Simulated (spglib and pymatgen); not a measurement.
Input:

```
CELL_PARAMETERS angstrom
      0.00000     6.89199     6.89199
      6.89199     0.00000     6.89199
      6.89199     6.89199     0.00000
ATOMIC_POSITIONS crystal
  Y  0.20789 0.59737 0.59737
  Y  0.59737 0.20789 0.59737
  Y  0.59737 0.59737 0.20789
  Y  0.59737 0.59737 0.59737
  Y  0.06278 0.43722 0.43722
  Y  0.06278 0.06278 0.43722
  Y  0.43722 0.06278 0.06278
  Y  0.43722 0.43722 0.06278
  Y  0.43722 0.06278 0.43722
  Y  0.06278 0.43722 0.06278
  Y  0.18659 0.81341 0.81341
  Y  0.18659 0.18659 0.81341
  Y  0.81341 0.18659 0.18659
  Y  0.81341 0.81341 0.18659
  Y  0.81341 0.18659 0.81341
  Y  0.18659 0.81341 0.18659
  Mg 0.51210 0.82930 0.82930
  Mg 0.82930 0.51210 0.82930
  Mg 0.82930 0.82930 0.51210
  Mg 0.82930 0.82930 0.82930
  Ir 0.82544 0.39152 0.39152
  Ir 0.39152 0.82544 0.39152
  Ir 0.39152 0.39152 0.82544
  Ir 0.39152 0.39152 0.39152
```

Question: Reduce this cell to its standard setting and name the space group.

Answer: Cubic, point group -43m, Pearson symbol cF96; the primitive cell holds 24 atoms. Sites, in one of the equivalent choices of origin:

Space group F-43m (No. 216); a = b = c = 13.784 Å, α = β = γ = 90.00°

```
atom  site  symmetry       x       y       z
----  ----  --------  ------  ------  ------
Y      16e       .3m  0.4026  0.4026  0.4026
Y      24g      2.mm  0.2500  0.2500  0.5628
Y      24f      2.mm  0.0000  0.0000  0.1866
Mg     16e       .3m  0.1707  0.1707  0.1707
Ir     16e       .3m  0.6085  0.6085  0.6085
```

Coordinates from mp-1207822 of the Materials Project (computed, not measured). (spglib and pymatgen; tolerance 0.01 Å.)
